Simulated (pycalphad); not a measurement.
**Effect of Fe content in Ti-Fe**

CALPHAD calculation (pycalphad, COST 507 light-alloy database (1999)), 1 atm. The database dates from 1999; later assessments differ in places, in temperatures and in the compounds included. Amounts are mole fractions of atoms.

```json
[
 {"alloy": "Ti-39.73Fe (wt.%)", "liquidus (°C)": "1214", "first solid": "FETI", "solidus (°C)": "1076", "phases at 477 °C": "FETI 0.72, HCP_A3 0.28"},
 {"alloy": "Ti-57.95Fe (wt.%)", "liquidus (°C)": "1372", "first solid": "LAVES_C14", "solidus (°C)": "1320", "phases at 477 °C": "FETI 0.73, LAVES_C14 0.27"},
 {"alloy": "Ti-75.19Fe (wt.%)", "liquidus (°C)": "1422", "first solid": "LAVES_C14", "solidus (°C)": "1321", "phases at 477 °C": "LAVES_C14 0.86, BCC_A2 0.14"}
]
```

Database names, with the compositions (at.%) that they take in these runs: FETI: Ti 50 Fe 50; LAVES_C14: Fe 63-72 Ti 28-37. BCC_A2 is bcc; HCP_A3 is hcp.
